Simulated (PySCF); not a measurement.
Gas-phase reaction: SiHF2 + 2 SiH2Cl = SiHCl2 + 2 SiH2 + F2

Method: PySCF energies plus ideal-gas RRHO corrections (1 bar). † marks an energy on the PBE0/def2-TZVP geometry and frequencies; other levels use their own. MP2 and CCSD(T) freeze the core. 6-31G* has spherical d functions here. Open shells (unrestricted): SiHF2 (multiplicity 2), SiH2Cl (multiplicity 2), SiHCl2 (multiplicity 2); the rest are closed-shell singlets. B3LYP is the form with VWN-RPA correlation. SiHF2, SiH2Cl, SiHCl2: computed as isolated molecules; such fragments, hydroxides, amides, oligomers or adducts are transient or little studied in the gas. MP2 isn't extrapolated to the basis-set limit. CCSD(T) isn't extrapolated to the basis-set limit.

```tsv
level	ΔH°(298 K), kJ
B3LYP/6-31G*	(withheld)
BLYP/def2-TZVP†	(withheld)
CCSD(T)/def2-SVP†	(withheld)
HF/def2-TZVP†	1034
M06-2X/def2-TZVP†	(withheld)
MP2/def2-TZVPP†	976
PBE/def2-TZVP†	895
PBE0/def2-SVP†	891
r2SCAN/def2-TZVP†	972
```

Problem. Fill in the missing entries.

Solution. 
- B3LYP/6-31G*, ΔH°(298 K), kJ: 867
- BLYP/def2-TZVP†, ΔH°(298 K), kJ: 869
- CCSD(T)/def2-SVP†, ΔH°(298 K), kJ: 848
- M06-2X/def2-TZVP†, ΔH°(298 K), kJ: 950
